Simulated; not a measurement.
Input for Nb(S)(Cl)2(Me) (CH₃Cl₂NbS), SMILES [CH3][Nb](=[S])([Cl])[Cl], multiplicity 1, PBE/def2-SVPD. The structure is a stationary point at B3LYP-D3(BJ)/def2-SVP. The multiplicity is an assumed one; no other spin state was optimised. The structure was generated by enumeration; whether it is a known compound was not checked. The def2 effective core potentials stand for the cores of Nb; spin–orbit coupling is left out.

Input for the program:
```yaml
crystal:
  periodic: [false, false, false]
  atoms:
    - {symbol: Nb, position_ang: [-0.10023674, -0.02202302, 0.00000000]}
    - {symbol: S, position_ang: [0.69579294, -2.00636818, -0.00000001]}
    - {symbol: Cl, position_ang: [0.40887305, 1.06662826, 1.95777903]}
    - {symbol: Cl, position_ang: [0.40887305, 1.06662828, -1.95777902]}
    - {symbol: C, position_ang: [-2.20292492, -0.34594078, -0.00000000]}
    - {symbol: H, position_ang: [-2.50523377, -0.91390060, -0.89574512]}
    - {symbol: H, position_ang: [-2.69664724, 0.64291922, -0.00000000]}
    - {symbol: H, position_ang: [-2.50523377, -0.91390062, 0.89574511]}
basis:
  gaussian:
    orbitals: def2-SVPD
hamiltonian:
  xc: {name: PBE}
```

It prints:

```
WARN dft: RAYON_NUM_THREADS=1 ignored (pool sized by the plan → 1); use --threads N
Functional definition: PBE
integrals: 0.12 GiB planned
1460 factors; their error is unknown
mean field: 0.66 GiB planned
mean field evaluation 1: about -38486.3623 eV, gradient 5.9e1 eV
mean field evaluation 2: about -38446.8473 eV, gradient 1.2e2 eV
mean field evaluation 4: about -38485.0833 eV, gradient 6.5e1 eV
mean field evaluation 8: about -38495.2485 eV, gradient 1.2e0 eV
mean field evaluation 16: about -38495.2109 eV, gradient 1.4e-3 eV
mean field -38495.21094076 eV, -1414.6729090819 hartree, gradient 2.2e-5 eV, S^2 0.000000; 0 other end points of the search recorded, 0 dependent functions left out
reference -38495.21099702 eV, -1414.6729111494 hartree; 36, 36 occupied and 123, 123 virtual orbitals, 1460 factors
Total energy: -38495.21099702 eV, -1414.6729111494 hartree
```

Self-consistency was reached.

Cost: about 7 core-seconds (a rough figure).
